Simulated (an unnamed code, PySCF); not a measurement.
Gas-phase reaction (SMILES): C[Si](C)(O)O[SiH3] + 5 [H][H] (H2) → 2 C (CH4) + 2 O (H2O) + 2 [SiH4] (SiH4); energy of full hydrogenation.

Structures are relaxed separately at B3LYP-D3(BJ)/def2-TZVP in the unnamed code, one conformer each, not searched for the lowest. Valence correlation only, unless marked. Spin-orbit coupling is left out. No relativistic terms. Basis-set limits of correlation are two-point, X^-3; Hartree-Fock from the larger set. Thermal terms are rigid-rotor harmonic-oscillator values from B3LYP-D3(BJ) frequencies (PySCF) at 298.15 K and 1 atm. 1 Eh = 627.5095 kcal/mol.

```json
[
 {"species": "C[Si](C)(O)O[SiH3]", "E, CCSD(T)/CBS(cc-pV(T+d)Z,cc-pV(Q+d)Z) (unnamed code) (Eh)": "-810.79095", "E, B3LYP-D3(BJ)/def2-TZVPD (unnamed code + dftd3) (Eh)": "-812.03009", "H - E (Eh)": "0.12989"},
 {"species": "[H][H] (H2)", "E, CCSD(T)/CBS(cc-pV(T+d)Z,cc-pV(Q+d)Z) (unnamed code) (Eh)": "-1.17450", "E, B3LYP-D3(BJ)/def2-TZVPD (unnamed code + dftd3) (Eh)": "-1.17983", "H - E (Eh)": "0.01336"},
 {"species": "C (CH4)", "E, CCSD(T)/CBS(cc-pV(T+d)Z,cc-pV(Q+d)Z) (unnamed code) (Eh)": "-40.45816", "E, B3LYP-D3(BJ)/def2-TZVPD (unnamed code + dftd3) (Eh)": "-40.53958", "H - E (Eh)": "0.04840"},
 {"species": "O (H2O)", "E, CCSD(T)/CBS(cc-pV(T+d)Z,cc-pV(Q+d)Z) (unnamed code) (Eh)": "-76.37426", "E, B3LYP-D3(BJ)/def2-TZVPD (unnamed code + dftd3) (Eh)": "-76.46738", "H - E (Eh)": "0.02495"},
 {"species": "[SiH4] (SiH4)", "E, CCSD(T)/CBS(cc-pV(T+d)Z,cc-pV(Q+d)Z) (unnamed code) (Eh)": "-291.45815", "E, B3LYP-D3(BJ)/def2-TZVPD (unnamed code + dftd3) (Eh)": "-291.91976", "H - E (Eh)": "0.03520"}
]
```

Task: Work out ΔE and ΔH at 298.15 K at the first level, then ΔH at the second.

Result: 
1. ΔE = [2×(-40.45816) + 2×(-76.37426) + 2×(-291.45815)] - [(-810.79095) + 5×(-1.17450)] = 0.08231 Eh = 51.7 kcal/mol at CCSD(T)/CBS(cc-pV(T+d)Z,cc-pV(Q+d)Z).
2. The terms H - E add up to 0.02041 Eh, so ΔH = (0.08231 + (0.02041))×627.5095 = 64.5 kcal/mol.
3. At B3LYP-D3(BJ)/def2-TZVPD the same steps give ΔE = 47.6 and ΔH = 60.4 kcal/mol, a shift of -4.1 from the first level.
4. These values are not checked against measurement here, since the tables used lack a sound gas-phase enthalpy of formation for at least one species.
